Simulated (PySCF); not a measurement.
Gas-phase reaction: 2 SiCl2F2 = 2 SiCl + F2 + 2 ClF

Computed with PySCF (xtb for GFN2) and rigid-rotor harmonic-oscillator thermochemistry at 1 bar. † marks an energy on the PBE0/def2-TZVP geometry and frequencies; other levels use their own. CCSD(T) freezes the core. Open shells (unrestricted): SiCl (multiplicity 2, electronic degeneracy 4); the rest are closed-shell singlets. GFN2 has no spin-polarisation term. Spin-orbit splitting is ignored; it lowers the true energy and changes the entropy of SiCl. CCSD(T) isn't extrapolated to the basis-set limit; its ΔH°(298 K) is 2316.8 kJ in def2-SVP and 2421.8 kJ in def2-TZVPP. The harmonic model lacks anharmonicity and excited electronic states, which grow with temperature; levels with a mode under 35 cm⁻¹ are left out.

ΔH° and ΔS° at 298 K: BLYP/def2-TZVP† 2223 kJ, 469 J/K; CCSD(T)/def2-SVP† 2317 kJ, 469 J/K; CCSD(T)/def2-TZVPP† 2422 kJ, 469 J/K; GFN2-xTB 1978 kJ, 454 J/K.

Question: With the heat capacities included, give log10 K (1 bar) at 500, 800, 1000, 1200, 1800 K from BLYP/def2-TZVP†, CCSD(T)/def2-SVP†, CCSD(T)/def2-TZVPP†, GFN2-xTB.

Answer: 
| T (K) | BLYP/def2-TZVP† | CCSD(T)/def2-SVP† | CCSD(T)/def2-TZVPP† | GFN2-xTB |
|---|---|---|---|---|
| 500 | -207.8 | -217.6 | -228.6 | -183.0 |
| 800 | -120.9 | -127.0 | -133.9 | -105.7 |
| 1000 | -92.0 | -96.9 | -102.4 | -80.0 |
| 1200 | -72.8 | -76.9 | -81.4 | -62.9 |
| 1800 | -40.9 | -43.6 | -46.7 | -34.6 |
